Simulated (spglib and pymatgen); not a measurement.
# Si$_{3}$Mo$_{5}$ in P6₃/mcm

Space group P6₃/mcm (No. 193); a = b = 7.3200 Å, c = 5.0677 Å, α = β = 90.00°, γ = 120.00°

```json
[
 {"atom": "Si", "site": "6g", "symmetry": "m2m", "x": "0.6071", "y": "0.6071", "z": "0.2500"},
 {"atom": "Mo", "site": "4d", "symmetry": "3.2", "x": "0.3333", "y": "0.6667", "z": "0.0000"},
 {"atom": "Mo", "site": "6g", "symmetry": "m2m", "x": "0.2398", "y": "0.2398", "z": "0.2500"}
]
```

In the conventional cell, repeated periodically, the Mo atom at (0.3333, 0.6667, 0.0000) of the first cell is replaced by Sc; no atom relaxes.

Problem. What space group results, and how do the sites split?

Solution. Trigonal, point group 32 (order 6, from 24), Pearson symbol hP16. (No energy is implied.) Sites in one of the equivalent settings:

Space group P312 (No. 149); a = b = 7.3200 Å, c = 5.0677 Å, α = β = 90.00°, γ = 120.00°

```csv
atom,site,symmetry,x,y,z
Si,6l,1,0.6071,0.6071,0.2500
Mo,1e,3.2,0.6667,0.3333,0.0000
Sc,1c,3.2,0.3333,0.6667,0.0000
Mo,1d,3.2,0.3333,0.6667,0.5000
Mo,1f,3.2,0.6667,0.3333,0.5000
Mo,6l,1,0.2398,0.2398,0.2500
```

The structure is the DFT-relaxed one (GGA, GGA+U or r2SCAN) of Materials Project entry mp-1188373. (spglib and pymatgen; tolerance 0.01 Å.)
